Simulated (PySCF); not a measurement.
Gas-phase reaction: HOCl = HCl + O

Method: PySCF energies plus ideal-gas RRHO corrections (1 bar). The comparison is the NASA 1993 polynomial table, which mixes measured and estimated data. † marks an energy on the PBE0/def2-TZVP geometry and frequencies; other levels use their own. CCSD(T) freezes the core. Open shells (unrestricted): O (multiplicity 3); the rest are closed-shell singlets. Spin-orbit splitting is ignored; it lowers the true energy and changes the entropy of O. CCSD(T) isn't extrapolated to the basis-set limit. The table's entry may be an old estimate for HOCl (not checked at source).

PBE/def2-SVP gives ΔH°(298 K) = 263.9 kJ.

**Question.** What does CCSD(T)/def2-TZVPP† give, and where does the table lie?

**Answer.** CCSD(T)/def2-TZVPP†: 209.1 kJ. Table: 231.3 kJ.
